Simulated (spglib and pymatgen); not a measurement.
```cif
data_Mg8N12Nb4
_chemical_formula_sum 'Mg8 Nb4 N12'
_space_group_name_H-M_alt 'C2/m'
_space_group_IT_number 12
_space_group_name_Hall '-C 2y'
_cell_length_a 5.40393
_cell_length_b 9.34573
_cell_length_c 5.39729
_cell_angle_alpha 90.000
_cell_angle_beta 109.651
_cell_angle_gamma 90.000
loop_
_atom_site_label
_atom_site_type_symbol
_atom_site_symmetry_multiplicity
_atom_site_Wyckoff_symbol
_atom_site_fract_x
_atom_site_fract_y
_atom_site_fract_z
_atom_site_occupancy
Mg1 Mg 4 h 0.50000 0.33688 0.50000 1
Mg2 Mg 2 d 0.00000 0.50000 0.50000 1
Mg3 Mg 2 a 0.00000 0.00000 0.00000 1
Nb1 Nb 4 g 0.00000 0.33186 0.00000 1
N1 N 8 j 0.25157 0.17319 0.23489 1
N2 N 4 i 0.23379 0.50000 0.24002 1
```

**Question.** Describe the stacking of atomic layers parallel to (110) and the surface mesh of an ideal cut.

**Answer.** Surface mesh 5.397 Å × 5.398 Å, angle 99.7°, area 28.72 Å². The stacking repeats (up to a lateral shift) every 4.469 Å. Layers (atoms within 0.1 Å grouped), per mesh:

```tsv
layer	height (Å)	atoms	gap to next (Å)
1	0.00	Mg	0.38
2	0.38	N	0.35
3	0.73	Mg	0.35
4	1.08	N	0.38
5	1.46	Mg	0.46
6	1.92	N	0.29
7	2.21	Nb	0.42
8	2.63	N	0.34
9	2.96	Mg	0.34
10	3.30	N	0.42
11	3.72	Nb	0.29
12	4.01	N	0.46
```

The structure is the DFT-relaxed one (GGA, GGA+U or r2SCAN) of Materials Project entry mp-1247557. Worked out with spglib and pymatgen to 0.01 Å.
